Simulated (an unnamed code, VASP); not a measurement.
# GaPPt5 in two plane-wave programs, part 2 of 2

One calculation is typed for both programs; each brings its own data sets. How far apart do they land? Of the first pair: The cell is taken from a series of runs on this material, whose earlier steps may have relaxed, scaled, displaced or heated it; both programs get it as it stands.

VASP 6.6.1 and the unnamed code.

So far: The starting structure; the unnamed code: relaxation of cell and atoms, BLYP with D3(BJ).

### 3. VASP: relaxation of cell and atoms, BLYP with D3(BJ)

Level of this step: BLYP with D3(BJ); plane waves and PAW (Ga_d, P, Pt) (VASP).

The same cell, functional (in two slightly different forms), mesh and smearing now go to VASP, with its own data sets.

Lines of VASP's logs that name or quote its potential files are left out.

Contents of INCAR:

```
SYSTEM = GaPPt5
PREC = Accurate
ENCUT = 500
EDIFF = 1E-07
NELM = 120
ISMEAR = 0
SIGMA = 0.1
LREAL = .FALSE.
ALGO = Normal
GGA = B5
ALDAX = 1
AGGAX = 1
AGGAC = 1
ALDAC = 0
IVDW = 12
VDW_S6 = 1
VDW_S8 = 2.6996
VDW_A1 = 0.4298
VDW_A2 = 4.2359
NBANDS = 42
LASPH = .TRUE.
LORBIT = 11
LWAVE = .FALSE.
LCHARG = .FALSE.
ISIF = 3
IBRION = 2
NSW = 80
EDIFFG = -0.005
GGA_COMPAT = .FALSE.
NELMIN = 4
KPAR = 2
```

Contents of POSCAR:

```
GaPPt5
1.0
    3.9176300000      0.0000000000      0.0000000000
    0.0000000000      3.9176300000      0.0000000000
    0.0000000000      0.0000000000      6.8845980000
Ga P Pt
1 1 5
Direct
    0.5000000000      0.5000000000      0.0000000000
    0.0000000000      0.0000000000      0.5000000000
    0.0000000000      0.5000000000      0.2899181623
    0.0000000000      0.5000000000      0.7100818377
    0.5000000000      0.0000000000      0.2899181623
    0.5000000000      0.0000000000      0.7100818377
    0.0000000000      0.0000000000      0.0000000000
```

Contents of KPOINTS:

```
Automatic mesh
0
Gamma
8 8 6
0 0 0
```

PAW data sets: Ga_d, P and Pt (PBE family, release 64).

Started as:

```bash
$ mpirun -np 2 vasp_std
```

Numbers of over 12 decimals in the logs are rounded to 6 here.

The log of the run:

```text
[banner, memory and clock lines left out]
running    2 mpi-ranks, on    1 nodes
 distrk:  each k-point on    1 cores,    2 groups
 distr:  one band on    1 cores,    1 groups

 POSCAR found type information on POSCAR GaP Pt
 POSCAR found :  3 types and       7 ions
|                                                                             |
|               ----> ADVICE to this user running VASP <----                  |
|                                                                             |
|     You enforced a specific xc type in the INCAR file but a different       |
|     [... a line on the potential file left out ...]
|     I HOPE YOU KNOW WHAT YOU ARE DOING!                                     |
|                                                                             |

 LDA part: xc-table for (Slater(with rela. corr.)+VWN5), standard interpolation
 POSCAR, INCAR and KPOINTS ok, starting setup
 FFT: planning ... GRIDC
 FFT: planning ... GRID_SOFT
 FFT: planning ... GRID
 WAVECAR not read
 entering main loop
       N       E                     dE             d eps       ncg     rms          rms(c)
DAV:   1     0.623122136569E+03    0.62312E+03   -0.31141E+04  5572   0.200E+03
DAV:   2     0.368174956585E+02   -0.58630E+03   -0.55755E+03  5554   0.536E+02
DAV:   3    -0.326429264347E+02   -0.69460E+02   -0.65906E+02  5854   0.136E+02
DAV:   4    -0.356940890010E+02   -0.30512E+01   -0.30146E+01  5740   0.308E+01
DAV:   5    -0.357885127853E+02   -0.94424E-01   -0.94221E-01  6732   0.507E+00    0.271E+01
DAV:   6    -0.340464332211E+02    0.17421E+01   -0.62182E+00  5570   0.141E+01    0.134E+01
DAV:   7    -0.339558400222E+02    0.90593E-01   -0.94336E-01  6138   0.828E+00    0.581E+00
DAV:   8    -0.338813103239E+02    0.74530E-01   -0.56032E-01  5360   0.636E+00    0.231E+00
DAV:   9    -0.338591793159E+02    0.22131E-01   -0.84812E-02  5510   0.226E+00    0.273E-01
DAV:  10    -0.338589564440E+02    0.22287E-03   -0.65537E-03  6852   0.546E-01    0.155E-01
DAV:  11    -0.338589501865E+02    0.62575E-05   -0.80504E-04  5762   0.185E-01    0.627E-02
DAV:  12    -0.338589429789E+02    0.72077E-05   -0.11022E-04  5746   0.892E-02    0.225E-02
DAV:  13    -0.338589429643E+02    0.14590E-07   -0.12443E-05  6402   0.306E-02    0.378E-03
DAV:  14    -0.338589426475E+02    0.31673E-06   -0.12217E-06  5678   0.591E-03    0.132E-03
DAV:  15    -0.338589426286E+02    0.18943E-07   -0.99016E-08  3024   0.233E-03
   1 F= -.44606379E+02 E0= -.44604021E+02  d E =-.446064E+02
[... from here on, the cycles between the ionic steps are left out ...]
   2 F= -.44592630E+02 E0= -.44590146E+02  d E =0.137489E-01
   3 F= -.44611297E+02 E0= -.44608892E+02  d E =-.491770E-02
   4 F= -.44611295E+02 E0= -.44608892E+02  d E =-.491654E-02
   5 F= -.44611651E+02 E0= -.44609301E+02  d E =-.355747E-03
   6 F= -.44611682E+02 E0= -.44609353E+02  d E =-.386545E-03
   7 F= -.44611705E+02 E0= -.44609371E+02  d E =-.232712E-04
   8 F= -.44611705E+02 E0= -.44609370E+02  d E =-.234039E-04
   9 F= -.44611701E+02 E0= -.44609367E+02  d E =0.410492E-05
 trial-energy change:    0.000004  1 .order    0.000002   -0.000027    0.000030
 step:   0.3750(harm=  0.4341)  dis= 0.00026  next Energy=   -44.611711 (dE=-0.533E-05)
 bond charge predicted
       N       E                     dE             d eps       ncg     rms          rms(c)
DAV:   1    -0.339543382801E+02   -0.31778E-02   -0.41100E-03  5268   0.314E-01    0.504E-02
DAV:   2    -0.339542995484E+02    0.38732E-04   -0.20366E-04  6166   0.891E-02    0.171E-02
DAV:   3    -0.339542963929E+02    0.31555E-05   -0.12811E-05  6766   0.225E-02    0.101E-02
DAV:   4    -0.339542954076E+02    0.98529E-06   -0.25521E-06  6752   0.118E-02    0.392E-03
DAV:   5    -0.339542951014E+02    0.30619E-06   -0.70265E-07  5342   0.658E-03    0.212E-03
DAV:   6    -0.339542949885E+02    0.11290E-06   -0.99507E-08  2636   0.273E-03    0.629E-04
DAV:   7    -0.339542949715E+02    0.16991E-07   -0.19442E-08  2554   0.882E-04
  10 F= -.44611710E+02 E0= -.44609376E+02  d E =-.501304E-05
 curvature:  -0.38 expect dE=-0.368E-06 dE for cont linesearch -0.116E-06
 trial: gam=-0.14126 g(F)=  0.843E-08 g(S)=  0.953E-06 ort = 0.399E-05 (trialstep = 0.810E+00)
 search vector abs. value=  0.884E-06
 reached required accuracy - stopping structural energy minimisation
```

OUTCAR, selected parts (step 3):

```text
ion  position               nearest neighbor table
   1  0.500  0.500  0.000-   7 2.77   7 2.77   7 2.77   7 2.77   3 2.80   5 2.80   6 2.80   4 2.80
                             3 2.80   4 2.80   5 2.80   6 2.80
   2  0.000  0.000  0.500-   3 2.43   4 2.43   5 2.43   6 2.43   3 2.43   4 2.43   5 2.43   6 2.43

  LATTYP: Found a simple tetragonal cell.
 ALAT       =     3.9176300000
 C/A-ratio  =     1.7573374719

 Subroutine GETGRP returns: Found 16 space group operations
 (whereof 16 operations were pure point group operations)

The static configuration has the point symmetry D_4h.

 Found     60 irreducible k-points:

   k-points           NKPTS =     60   k-points in BZ     NKDIM =     60   number of bands    NBANDS=     42

   dimension x,y,z NGX =    30 NGY =   30 NGZ =   50
   dimension x,y,z NGXF=    60 NGYF=   60 NGZF=  100

   ENCUT  =  500.0 eV  36.75 Ry    6.06 a.u.   7.14  7.14 12.55*2*pi/ulx,y,z

   NELECT =      68.0000    total number of electrons

 k-points in reciprocal lattice and weights: Automatic mesh
   0.00000000  0.00000000  0.00000000       0.003
   0.12500000  0.00000000  0.00000000       0.010
   0.25000000  0.00000000  0.00000000       0.010
   0.37500000  0.00000000  0.00000000       0.010
   0.50000000  0.00000000  0.00000000       0.005
   0.12500000  0.12500000  0.00000000       0.010
   0.25000000  0.12500000  0.00000000       0.021
   0.37500000  0.12500000  0.00000000       0.021
   0.50000000  0.12500000  0.00000000       0.010
[...]
0.50000000  0.37500000  0.50000000       0.010
   0.50000000  0.50000000  0.50000000       0.003

 Edisp (eV)  -10.66054

 average (electrostatic) potential at core
       1 -59.8820       2 -79.6390       3 -63.6494       4 -63.6494       5 -63.6494
       6 -63.6494       7 -63.2733

 E-fermi :  11.1790

 k-point     1 :       0.0000    0.0000    0.0000
  band No.  band energies     occupation
    ...
     29       9.7412      2.00000
     30       9.7504      2.00000
     31       9.9037      2.00000
     32      10.2873      2.00000
     33      10.2873      2.00000
     34      11.2547      0.28450
     35      11.2954      0.09968
     36      12.6696      0.00000
     37      12.7566      0.00000
     38      15.2893      0.00000
    ...

 k-point     2 :       0.1250    0.0000    0.0000
  band No.  band energies     occupation
    ...
     30       9.6403      2.00000
     31       9.8390      2.00000
     32       9.9591      2.00000
     33      10.0101      2.00000
     34      10.9677      1.99720
     35      11.6859      0.00000
     36      12.4622      0.00000
     37      13.2474      0.00000
     38      14.8332      0.00000
     39      15.0565      0.00000
    ...

 k-point     3 :       0.2500    0.0000    0.0000
  band No.  band energies     occupation
    ...
     30       9.2699      2.00000
     31       9.3952      2.00000
     32       9.4565      2.00000
     33       9.9168      2.00000
     34      10.4955      2.00000
     35      12.0148      0.00000
     36      12.3963      0.00000
     37      13.1449      0.00000
     38      14.3025      0.00000
     39      14.3406      0.00000
    ...

 Edisp (eV)  -10.65742

  Total      -0.00606    -0.00606    -0.00805     0.00000     0.00000     0.00000
  in kB      -0.09119    -0.09119    -0.12104     0.00000     0.00000     0.00000
  external pressure =       -0.10 kB  Pullay stress =        0.00 kB

  energy-cutoff  :      500.00
  volume of cell :      106.51
      direct lattice vectors                 reciprocal lattice vectors
     3.922602322  0.000000000  0.000000000     0.254932802  0.000000000  0.000000000
     0.000000000  3.922602322 -0.000000000     0.000000000  0.254932802 -0.000000000
    -0.000000000  0.000000000  6.922412030    -0.000000000  0.000000000  0.144458318

 POSITION                                       TOTAL-FORCE (eV/Angst)
 -----------------------------------------------------------------------------------
      1.96130      1.96130      0.00000        -0.000000     -0.000000      0.000000
     -0.00000      0.00000      3.46121        -0.000000     -0.000000      0.000000
      3.92260      1.96130      2.00870        -0.000000      0.000000      0.000209
     -0.00000      1.96130      4.91372         0.000000     -0.000000     -0.000209
      1.96130      0.00000      2.00870        -0.000000      0.000000      0.000209
      1.96130      0.00000      4.91372         0.000000     -0.000000     -0.000209
      0.00000      0.00000      0.00000        -0.000000     -0.000000      0.000000
 -----------------------------------------------------------------------------------
    total drift:                                0.000000      0.000000      0.000000

  FREE ENERGIE OF THE ION-ELECTRON SYSTEM (eV)
  ---------------------------------------------------
  free  energy   TOTEN  =       -44.6117103898 eV

  energy  without entropy=      -44.6070410725  energy(sigma->0) =      -44.60937573

 reached required accuracy - stopping structural energy minimisation

 total charge
# of ion       s       p       d       tot
------------------------------------------
    1        0.829   0.652  10.048  11.529
    2        0.980   1.397   0.000   2.378
    3        0.631   0.597   8.225   9.454
    4        0.631   0.597   8.225   9.454
    5        0.631   0.597   8.225   9.454
    6        0.631   0.597   8.225   9.454
    7        0.617   0.532   8.238   9.387
--------------------------------------------------
tot          4.952   4.970  51.187  61.108

[... 3 further parts left out ...]
```

CONTCAR:

```
GaPPt5
   1.00000000000000
     3.9226023217617727    0.0000000000000000    0.0000000000000000
     0.0000000000000000    3.9226023217617727   -0.0000000000000000
    -0.0000000000000000    0.0000000000000000    6.9224120303104000
  Ga              P               Pt
     1     1     5
Direct
     0.5000000000000000    0.5000000000000000    0.0000000000000000
     0.0000000000000000    0.0000000000000000    0.5000000000000000
     1.0000000000000000    0.5000000000000000    0.2901729656612817
     0.0000000000000000    0.5000000000000000    0.7098270343387183
     0.5000000000000000    0.0000000000000000    0.2901729656612817
     0.5000000000000000    0.0000000000000000    0.7098270343387183
     0.0000000000000000    0.0000000000000000    0.0000000000000000
```

### 4. Side by side

Known differences besides the potentials themselves: the data sets hold 108 valence electrons in the unnamed code (on its default PAW (the set named soft_2) files) and 68 in VASP; the cutoff is 420 eV in the unnamed code and 500 eV in VASP; the unnamed code makes its cores anew for this functional, VASP keeps those of its PBE data sets; VASP's log shows a relativistic correction to its local exchange, the unnamed code's none; the unnamed code adds a Pulay correction to the stress that steers its cell, VASP none. Total energies have different zeros and are not compared.

Both answers:

| quantity | unnamed code | VASP | difference |
| --- | --- | --- | --- |
| volume (Å³) | 105.92 | 106.51 | -0.56 % |
| edge a after relaxation, in the typed setting (Å) | 3.914 | 3.923 | -0.21 % |
| edge c after relaxation, in the typed setting (Å) | 6.912 | 6.922 | -0.15 % |

### 5. The unnamed code: relaxation of cell and atoms, BLYP

The relaxed volume is the usual yardstick between codes: in a stiff, nearly cubic crystal its relative difference is about their pressure difference at one cell divided by the bulk modulus.

The two relaxations start from unlike cells of this crystal, so only their ends are compared.

Contents of input.yaml:

```yaml
crystal:
  lattice:
    - [3.91763036, 0.0, 0.0]
    - [0.0, 3.91763036, 0.0]
    - [0.0, 0.0, 6.88459791]
  atoms:
    - { symbol: Ga, position: [0.5, 0.5, 0.0] }
    - { symbol: P, position: [0.0, 0.0, 0.5] }
    - { symbol: Pt, position: [0.0, 0.5, 0.28991813] }
    - { symbol: Pt, position: [0.0, 0.5, 0.71008187] }
    - { symbol: Pt, position: [0.5, 0.0, 0.28991813] }
    - { symbol: Pt, position: [0.5, 0.0, 0.71008187] }
    - { symbol: Pt, position: [0.0, 0.0, 0.0] }
kpoints:
  mp_grid: { grid: [8, 8, 6] }
hamiltonian:
  xc: blyp
scf:
  occupations: { method: gaussian, width: 0.1 }
output:
  forces: true
  stress: true
  eigenvalues: true
relax:
  adjacent_minimum: "off"
  f_tol: 0.005
  max_steps: 60
  cell: { stress_tol: 0.03 }
```

Started as:

```bash
$ dft run input.yaml --threads 8 --pin off --max-ram 16384MiB --backend cpu --events-out ev --progress --plain --runs-dir out
```

The log of the run:

```text
[...]
Crystal: 7 atoms, lattice volume = 105.664 Å³
Basis set: ecut = 420 eV, 2087 PW (Γ), exchange–correlation on 54×54×96 points (8 copies of the dense FFT grid, shifted against one another)
Bands: 65, of which v1, the nominal top of the filled ones, is band 54 counted from 1 (53 counted from 0)
Symmetry: 16 space group operations
[...]
k-points: 60 of 384
[...]
cell:  # Å, volume = 114.8013 Å³
    - [4.016003, 0, 0]
    - [0, 4.016003, 0]
    - [0, 0, 7.118010]
  atoms:
    - { symbol: Ga, position: [0.5, 0.5, 0] }
    - { symbol: P, position: [0, 0, 0.5] }
    - { symbol: Pt, position: [0, 0.5, 0.290649] }
    - { symbol: Pt, position: [0, 0.5, 0.709351] }
    - { symbol: Pt, position: [0.5, 0, 0.290649] }
    - { symbol: Pt, position: [0.5, 0, 0.709351] }
    - { symbol: Pt, position: [0, 0, 0] }
[key lines of the parts left out:]
SCF converged after 8 iterations
Free energy (F): -67300.357898 eV
Fermi energy:    18.675037 eV
P = ⅓ Tr σ = 0.0101 GPa (0.101 kbar)
```

It took 22 s on 8 threads of Arm Neoverse V2, shared host; peak memory 0.83 GiB.

### 6. VASP: relaxation of cell and atoms, BLYP

Its own start cell and the same functional (in two slightly different forms), mesh and smearing now go to VASP, with its own data sets.

Edit INCAR of step 3 so:

```diff
@@ -14,7 +14,2 @@
 ALDAC = 0
-IVDW = 12
-VDW_S6 = 1
-VDW_S8 = 2.6996
-VDW_A1 = 0.4298
-VDW_A2 = 4.2359
 NBANDS = 42
```

Contents of POSCAR:

```
GaPPt5
1.0
    4.0245269177      0.0000000000      0.0000000000
    0.0000000000      4.0245269177      0.0000000000
    0.0000000000      0.0000000000      7.1250209863
Ga P Pt
1 1 5
Direct
    0.5000000000      0.5000000000      0.0000000000
    0.0000000000      0.0000000000      0.5000000000
    0.0000000000      0.5000000000      0.2903829830
    0.0000000000      0.5000000000      0.7096170170
    0.5000000000      0.0000000000      0.2903829830
    0.5000000000      0.0000000000      0.7096170170
    0.0000000000      0.0000000000      0.0000000000
```

KPOINTS is that of step 3.

Started as:

```bash
$ mpirun -np 2 vasp_std
```

The log of the run:

```text
[banner, memory and clock lines left out]
running    2 mpi-ranks, on    1 nodes
[...]
[... a notice as in an earlier step ...]

 LDA part: xc-table for (Slater(with rela. corr.)+VWN5), standard interpolation
 POSCAR, INCAR and KPOINTS ok, starting setup
[...]
entering main loop
       N       E                     dE             d eps       ncg     rms          rms(c)
DAV:   1     0.610354244732E+03    0.61035E+03   -0.30767E+04  5526   0.196E+03
DAV:   2     0.353270191336E+02   -0.57503E+03   -0.54783E+03  5656   0.524E+02
DAV:   3    -0.329339269061E+02   -0.68261E+02   -0.64272E+02  5862   0.132E+02
DAV:   4    -0.361247700008E+02   -0.31908E+01   -0.31511E+01  5682   0.310E+01
[...]
DAV:  13    -0.343874848759E+02   -0.21178E-05   -0.14315E-05  6208   0.302E-02    0.504E-03
DAV:  14    -0.343874843932E+02    0.48270E-06   -0.14985E-06  5614   0.657E-03    0.137E-03
DAV:  15    -0.343874843778E+02    0.15353E-07   -0.16398E-07  3452   0.295E-03
   1 F= -.34387484E+02 E0= -.34384433E+02  d E =-.343875E+02
[...]
DAV:   5    -0.343874751526E+02    0.75279E-06   -0.47748E-06  5610   0.174E-02    0.518E-03
DAV:   6    -0.343874752117E+02   -0.59048E-07   -0.59545E-07  5660   0.617E-03
   2 F= -.34387475E+02 E0= -.34384433E+02  d E =0.916617E-05
 trial-energy change:    0.000009  1 .order    0.000008   -0.000031    0.000046
 step:   0.3739(harm=  0.4020)  dis= 0.00000  next Energy=   -34.387490 (dE=-0.576E-05)
[...]
N       E                     dE             d eps       ncg     rms          rms(c)
DAV:   1    -0.343876410763E+02   -0.16592E-03   -0.29069E-03  5318   0.374E-01    0.775E-02
DAV:   2    -0.343875029633E+02    0.13811E-03   -0.42948E-04  5440   0.135E-01    0.269E-02
DAV:   3    -0.343874930552E+02    0.99081E-05   -0.19659E-05  6690   0.323E-02    0.153E-02
DAV:   4    -0.343874902777E+02    0.27776E-05   -0.79301E-06  6648   0.193E-02    0.653E-03
DAV:   5    -0.343874896098E+02    0.66792E-06   -0.19603E-06  5604   0.111E-02    0.325E-03
DAV:   6    -0.343874893782E+02    0.23153E-06   -0.21205E-07  3404   0.385E-03    0.118E-03
DAV:   7    -0.343874893357E+02    0.42508E-07   -0.59742E-08  2680   0.158E-03
   3 F= -.34387489E+02 E0= -.34384441E+02  d E =-.495788E-05
[...]
reached required accuracy - stopping structural energy minimisation
```

Hardware: 2 MPI ranks of Intel Xeon 6975P-C (Granite Rapids), shared host.

From OUTCAR (step 6):

```text
  Total       -0.0075195     -0.0075195      0.0155605      0.0000000      0.0000000      0.0000000
  in kB       -0.1044254     -0.1044254      0.2160921      0.0000000      0.0000000      0.0000000
  external PRESSURE =       0.0024138 kB  Pullay stress =       0.0000000 kB

 POSITION                                       TOTAL-FORCE (eV/Angst)
 -----------------------------------------------------------------------------------
      2.01202      2.01202      0.00000        -0.000000      0.000000      0.000000
     -0.00000     -0.00000      3.56238        -0.000000      0.000000      0.000000
     -0.00000      2.01202      2.06891        -0.000000     -0.000000      0.000157
      4.02404      2.01202      5.05585         0.000000      0.000000     -0.000157
      2.01202     -0.00000      2.06891        -0.000000     -0.000000      0.000157
      2.01202      4.02404      5.05585         0.000000      0.000000     -0.000157
     -0.00000     -0.00000      0.00000        -0.000000      0.000000      0.000000
 -----------------------------------------------------------------------------------
    total drift:                                0.000000      0.000000      0.000000

  FREE ENERGIE OF THE ION-ELECTRON SYSTEM (eV)
  ---------------------------------------------------
  free  energy   TOTEN  =       -34.3874893357 eV

  energy  without entropy=      -34.3813929261  energy(sigma->0) =      -34.38444113

[... 2 parts as in an earlier step ...]

[... 2 further parts left out ...]
[key lines of the parts left out:]
E-fermi :   9.8219
```

### 7. Comparison

What differs besides the data sets and the points named for the pairs above, as far as they apply: the data sets hold 108 valence electrons in the unnamed code (on its default PAW (the set named soft_2) files) and 68 in VASP. Total energies have different zeros and are not compared.

The two programs side by side:

| quantity | unnamed code | VASP | difference |
| --- | --- | --- | --- |
| volume (Å³) | 114.80 | 115.37 | -0.49 % |
| edge a after relaxation, in the typed setting (Å) | 4.016 | 4.024 | -0.20 % |
| edge c after relaxation, in the typed setting (Å) | 7.118 | 7.125 | -0.10 % |

### 8. What came out

```yaml
difference_in_volume_relaxation_of_cell_and_atoms_blyp_with_d3_bj: -0.56 %
difference_in_volume_relaxation_of_cell_and_atoms_blyp: -0.49 %
```

The difference in volume is -0.56 % (relaxation of cell and atoms, BLYP with D3(BJ)), within the 1.2 % picked in this series as the mark of a large difference, as far as the stopping tolerances let one tell. The data sets hold unlike numbers of valence electrons (108 in the unnamed code and 68 in VASP), so part of the differences may come from the potentials. 1 further pair of this series is not shown here. How closely two codes agree says nothing of how well the functional describes the real material.

[Lines on the potential files, build, host, timing and source positions are cut from VASP's logs without a mark.]

[Logs are printed without paths, hosts, clocks, repeated set-up lines and the standing remarks that a program may print on its own settings, such as how far it seeks lower states.]

[Hosts, paths, dates, database ids (printed as entryN), source tags and the programs' standing remarks are cut or masked in the printed files.]

[VASP runs that did not converge can be left out without a line of their own.]
